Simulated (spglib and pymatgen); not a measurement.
## VAg3O4: one structure

```yaml
crystal:
  lattice:
    - [-2.48063, 2.48063, 4.89356]
    - [2.48063, -2.48063, 4.89356]
    - [2.48063, 2.48063, -4.89356]
  atoms:
    - { symbol: V, position: [0.00000, 0.00000, 0.00000] }
    - { symbol: Ag, position: [0.75000, 0.25000, 0.50000] }
    - { symbol: Ag, position: [0.25000, 0.75000, 0.50000] }
    - { symbol: Ag, position: [0.50000, 0.50000, 0.00000] }
    - { symbol: O, position: [0.69636, 0.09992, 0.00000] }
    - { symbol: O, position: [0.90008, 0.90008, 0.59644] }
    - { symbol: O, position: [0.09992, 0.69636, 0.00000] }
    - { symbol: O, position: [0.30364, 0.30364, 0.40356] }
```

### Question
Convert this structure to an XYZ file.

### Answer

```xyz
8
Lattice="-2.4806 2.4806 4.8936 2.4806 -2.4806 4.8936 2.4806 2.4806 -4.8936" Properties=species:S:1:pos:R:3 pbc="T T T"
V      0.0000     0.0000     0.0000
Ag     0.0000     2.4806     2.4468
Ag     2.4806     0.0000     2.4468
Ag     0.0000     0.0000     4.8936
O     -1.4795     1.4795     3.8966
O      1.4795     1.4795     5.8905
O      1.4795    -1.4795     3.8966
O      1.0011     1.0011     0.9969
```

Coordinates from mp-19412 of the Materials Project (computed, not measured). By spglib and pymatgen, symprec 0.01 Å.
